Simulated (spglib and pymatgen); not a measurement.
Total pair distribution g(r) of the ideal crystal, all pairs weighted alike, broadened by a Gaussian of σ = 0.08 Å:

```
r (Å) | g(r)
      2.7 |  0.00
      2.8 |  0.01
      2.9 | ## 0.23
      3.0 | ########### 1.58
      3.1 | ######################### 3.65
      3.2 | ############################## 4.46
      3.3 | ##################### 3.17
      3.4 | ############ 1.86
      3.5 | ### 0.49
      3.6 | ## 0.33
      3.7 | ############# 1.96
      3.8 | ############################ 4.14
      3.9 | ################ 2.36
      4.0 | ## 0.32
      4.1 |  0.01
      4.2 |  0.00
      4.3 |  0.00
      4.4 |  0.00
      4.5 |  0.04
      4.6 | ### 0.39
      4.7 | ###### 0.90
      4.8 | ###### 0.94
      4.9 | #### 0.54
      5.0 | # 0.10
      5.1 | # 0.13
      5.2 | ## 0.31
      5.3 | ### 0.37
      5.4 | ######## 1.15
      5.5 | ########## 1.42
      5.6 | ##### 0.81
      5.7 | ########## 1.56
      5.8 | ################### 2.90
      5.9 | #################### 2.95
      6.0 | ########### 1.69
```

Which structure gives this pair distribution?
(A) Cs3Sb, Fm-3m (No. 225), a = b = c = 9.2456 Å, α = β = γ = 90.00°
(B) Sb2Os, Pnnm (No. 58), a = 5.9654 Å, b = 6.7235 Å, c = 3.2431 Å, α = β = γ = 90.00°
(C) Dy5Sb3, P6₃/mcm (No. 193), a = b = 9.0236 Å, c = 6.2599 Å, α = β = 90.00°, γ = 120.00°
(D) BiSb, R3m, hexagonal axes (No. 160), a = b = 4.4526 Å, c = 11.9255 Å, α = β = 90.00°, γ = 120.00°

C, Dy5Sb3, P6₃/mcm (No. 193), a = b = 9.0236 Å, c = 6.2599 Å, α = β = 90.00°, γ = 120.00°

Other candidates: Sb2Os, DFT-relaxed, Materials Project mp-2695; Cs3Sb, DFT-relaxed, Materials Project mp-10378; BiSb, DFT-relaxed, Materials Project mp-1227290.

Coordinates from mp-1189399 of the Materials Project (computed, not measured). By spglib and pymatgen, symprec 0.01 Å.
